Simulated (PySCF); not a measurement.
Gas-phase reaction: 3 ZrOCl2 + O3 = 3 ZrO2 + 6 Cl

Method: PySCF energies (xtb for GFN2) plus ideal-gas RRHO corrections (1 bar). S°(298 K) at PBE0/def2-TZVP differs from the NASA 1993 table for ZrO2 (-6 J/mol/K); whether the harmonic model or the table's entry is off was not settled. † marks an energy on the PBE0/def2-TZVP geometry and frequencies; other levels use their own. MP2 freezes the core. Open shells (unrestricted): Cl (multiplicity 2, electronic degeneracy 6); the rest are closed-shell singlets. GFN2 has no spin-polarisation term. Spin-orbit splitting is ignored; it lowers the true energy and changes the entropy of Cl. Zr: scalar-relativistic def2 core potential, no spin-orbit coupling. ZrOCl2: computed as isolated molecules; such fragments, hydroxides, amides, oligomers or adducts are transient or little studied in the gas. MP2 isn't extrapolated to the basis-set limit; its ΔH°(298 K) is 1495.5 kJ in def2-SVP and 1589.5 kJ in def2-TZVPP. The harmonic model lacks anharmonicity and excited electronic states, which grow with temperature; levels with a mode under 35 cm⁻¹ are left out. Strong static correlation: O3. Soft modes under 120 cm⁻¹ make the harmonic entropy rough for ZrOCl2.

```json
[
 {"level": "GFN2-xTB", "ΔE electronic, kJ": "2118", "ΔH°(298 K), kJ": "2103", "ΔS°(298 K), J/K": "576", "ΔG°(1000 K), kJ": "1524"},
 {"level": "MP2/def2-TZVPP†", "ΔE electronic, kJ": "1601", "ΔH°(298 K), kJ": "1590", "ΔS°(298 K), J/K": "553", "ΔG°(1000 K), kJ": "1036"},
 {"level": "PBE/def2-SVP", "ΔE electronic, kJ": "1695", "ΔH°(298 K), kJ": "1685", "ΔS°(298 K), J/K": "554", "ΔG°(1000 K), kJ": "1131"},
 {"level": "PBE/def2-TZVP†", "ΔE electronic, kJ": "1638", "ΔH°(298 K), kJ": "1627", "ΔS°(298 K), J/K": "553", "ΔG°(1000 K), kJ": "1074"},
 {"level": "PBE0/def2-SVP†", "ΔE electronic, kJ": "1651", "ΔH°(298 K), kJ": "1640", "ΔS°(298 K), J/K": "553", "ΔG°(1000 K), kJ": "1086"},
 {"level": "PBE0/def2-TZVP", "ΔE electronic, kJ": "1614", "ΔH°(298 K), kJ": "1603", "ΔS°(298 K), J/K": "553", "ΔG°(1000 K), kJ": "1050"},
 {"level": "r2SCAN/def2-TZVP†", "ΔE electronic, kJ": "1638", "ΔH°(298 K), kJ": "1627", "ΔS°(298 K), J/K": "553", "ΔG°(1000 K), kJ": "1074"},
 {"level": "ωB97M-V/def2-TZVP†", "ΔE electronic, kJ": "1646", "ΔH°(298 K), kJ": "1635", "ΔS°(298 K), J/K": "553", "ΔG°(1000 K), kJ": "1082"}
]
```
ΔH° is lowest at MP2/def2-TZVPP† and highest at GFN2-xTB. No reference value is set beside these.
